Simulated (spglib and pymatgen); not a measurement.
```cif
data_S8V24
_chemical_formula_sum 'V24 S8'
_space_group_name_H-M_alt 'P42/nbc :1'
_space_group_IT_number 133
_space_group_name_Hall 'P 4n 2c -1n'
_cell_length_a 9.28968
_cell_length_b 9.28968
_cell_length_c 4.62939
_cell_angle_alpha 90.000
_cell_angle_beta 90.000
_cell_angle_gamma 90.000
loop_
_space_group_symop_operation_xyz
  'x, y, z'
  '-y+1/2, x+1/2, z+1/2'
  '-x, -y, z'
  'y+1/2, -x+1/2, z+1/2'
  'x, -y, -z+1/2'
  '-y+1/2, -x+1/2, -z'
  '-x, y, -z+1/2'
  'y+1/2, x+1/2, -z'
  '-x+1/2, -y+1/2, -z+1/2'
  'y, -x, -z'
  'x+1/2, y+1/2, -z+1/2'
  '-y, x, -z'
  '-x+1/2, y+1/2, z'
  'y, x, z+1/2'
  'x+1/2, -y+1/2, z'
  '-y, -x, z+1/2'
loop_
_atom_site_label
_atom_site_type_symbol
_atom_site_symmetry_multiplicity
_atom_site_Wyckoff_symbol
_atom_site_fract_x
_atom_site_fract_y
_atom_site_fract_z
_atom_site_occupancy
V1 V 8 j 0.08960 0.41040 0.00000 1
V2 V 8 j 0.29692 0.20308 0.00000 1
V3 V 8 h 0.14764 0.00000 0.25000 1
S1 S 8 i 0.00000 0.20905 0.25000 1
```

Question: What layers does a cut along (101) meet, and what is the surface unit cell?

Answer: Surface mesh 9.290 Å × 10.379 Å, angle 90.0°, area 96.42 Å². The stacking repeats (up to a lateral shift) every 4.143 Å. Layers (atoms within 0.1 Å grouped), per mesh:

```json
[
 {"layer": "1", "height (Å)": "0.00", "atoms": "V2", "gap to next (Å)": "0.19"},
 {"layer": "2", "height (Å)": "0.19", "atoms": "S2 V2", "gap to next (Å)": "0.19"},
 {"layer": "3", "height (Å)": "0.39", "atoms": "V2", "gap to next (Å)": "0.45"},
 {"layer": "4", "height (Å)": "0.84", "atoms": "V3", "gap to next (Å)": "0.22"},
 {"layer": "5", "height (Å)": "1.06", "atoms": "S", "gap to next (Å)": "0.34"},
 {"layer": "6", "height (Å)": "1.40", "atoms": "S", "gap to next (Å)": "0.22"},
 {"layer": "7", "height (Å)": "1.62", "atoms": "V3", "gap to next (Å)": "0.45"},
 {"layer": "8", "height (Å)": "2.07", "atoms": "V2", "gap to next (Å)": "0.19"},
 {"layer": "9", "height (Å)": "2.27", "atoms": "S2 V2", "gap to next (Å)": "0.19"},
 {"layer": "10", "height (Å)": "2.46", "atoms": "V2", "gap to next (Å)": "0.45"},
 {"layer": "11", "height (Å)": "2.91", "atoms": "V3", "gap to next (Å)": "0.22"},
 {"layer": "12", "height (Å)": "3.13", "atoms": "S", "gap to next (Å)": "0.34"},
 {"layer": "13", "height (Å)": "3.47", "atoms": "S", "gap to next (Å)": "0.22"},
 {"layer": "14", "height (Å)": "3.69", "atoms": "V3", "gap to next (Å)": "0.45"}
]
```

Coordinates from mp-555283 of the Materials Project (computed, not measured). Analysis: spglib and pymatgen, 0.01 Å.
